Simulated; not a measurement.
Space group R-3m, hexagonal axes (No. 166); a = b = 3.6522 Å, c = 21.0365 Å, α = β = 90.00°, γ = 120.00°

| atom | site | symmetry | x | y | z |
|---|---|---|---|---|---|
| Hf | 3a | -3m | 0.0000 | 0.0000 | 0.0000 |
| S | 6c | 3m | 0.0000 | 0.0000 | 0.2646 |

Compute the powder pattern for neutron radiation (λ = 1.5401 Å).

Simulated powder pattern, neutron, λ = 1.5401 Å (kinematic, ideal powder, no thermal factors, coherent scattering alone; the 30 strongest lines at most, above 1 %, up to 2θ = 90°):

```json
[
 {"2θ (°)": "12.61", "I/Imax (%)": "100", "hkl": "(0003)"},
 {"2θ (°)": "28.51", "I/Imax (%)": "37", "hkl": "(1 0 -1 1)"},
 {"2θ (°)": "29.46", "I/Imax (%)": "3.0", "hkl": "(0 1 -1 2)"},
 {"2θ (°)": "33.01", "I/Imax (%)": "92", "hkl": "(1 0 -1 4)"},
 {"2θ (°)": "35.47", "I/Imax (%)": "13", "hkl": "(0 1 -1 5)"},
 {"2θ (°)": "41.40", "I/Imax (%)": "44", "hkl": "(1 0 -1 7)"},
 {"2θ (°)": "44.77", "I/Imax (%)": "45", "hkl": "(0 1 -1 8)"},
 {"2θ (°)": "49.88", "I/Imax (%)": "47", "hkl": "(1 1 -2 0)"},
 {"2θ (°)": "51.67", "I/Imax (%)": "42", "hkl": "(1 1 -2 3)"},
 {"2θ (°)": "52.11", "I/Imax (%)": "8.6", "hkl": "(0 0 0 12)"},
 {"2θ (°)": "52.16", "I/Imax (%)": "4.3", "hkl": "(1 0 -1 10)"},
 {"2θ (°)": "56.14", "I/Imax (%)": "34", "hkl": "(0 1 -1 11)"},
 {"2θ (°)": "56.78", "I/Imax (%)": "3.4", "hkl": "(1 1 -2 6)"},
 {"2θ (°)": "58.46", "I/Imax (%)": "10", "hkl": "(0 2 -2 1)"},
 {"2θ (°)": "61.12", "I/Imax (%)": "32", "hkl": "(0 2 -2 4)"},
 {"2θ (°)": "62.69", "I/Imax (%)": "4.9", "hkl": "(2 0 -2 5)"},
 {"2θ (°)": "64.71", "I/Imax (%)": "4.3", "hkl": "(1 1 -2 9)"},
 {"2θ (°)": "66.61", "I/Imax (%)": "9.8", "hkl": "(0 0 0 15)"},
 {"2θ (°)": "66.77", "I/Imax (%)": "21", "hkl": "(0 2 -2 7)"},
 {"2θ (°)": "69.13", "I/Imax (%)": "5.9", "hkl": "(0 1 -1 14)"},
 {"2θ (°)": "69.25", "I/Imax (%)": "23", "hkl": "(2 0 -2 8)"},
 {"2θ (°)": "75.02", "I/Imax (%)": "30", "hkl": "(1 1 -2 12)"},
 {"2θ (°)": "78.37", "I/Imax (%)": "21", "hkl": "(2 0 -2 11)"},
 {"2θ (°)": "78.73", "I/Imax (%)": "9.3", "hkl": "(1 0 -1 16)"},
 {"2θ (°)": "80.36", "I/Imax (%)": "14", "hkl": "(2 1 -3 1)"},
 {"2θ (°)": "82.69", "I/Imax (%)": "44", "hkl": "(2 1 -3 4)"},
 {"2θ (°)": "84.08", "I/Imax (%)": "6.8", "hkl": "(1 2 -3 5)"},
 {"2θ (°)": "87.63", "I/Imax (%)": "43", "hkl": "(1 1 -2 15)"},
 {"2θ (°)": "87.78", "I/Imax (%)": "30", "hkl": "(2 1 -3 7)"},
 {"2θ (°)": "89.97", "I/Imax (%)": "4.4", "hkl": "(2 0 -2 14)"}
]
```

The structure was relaxed: PBE, not spin-polarised, no dispersion term. The cell is a decorated prototype, which may or may not be a known phase. By spglib and pymatgen, symprec 0.01 Å.
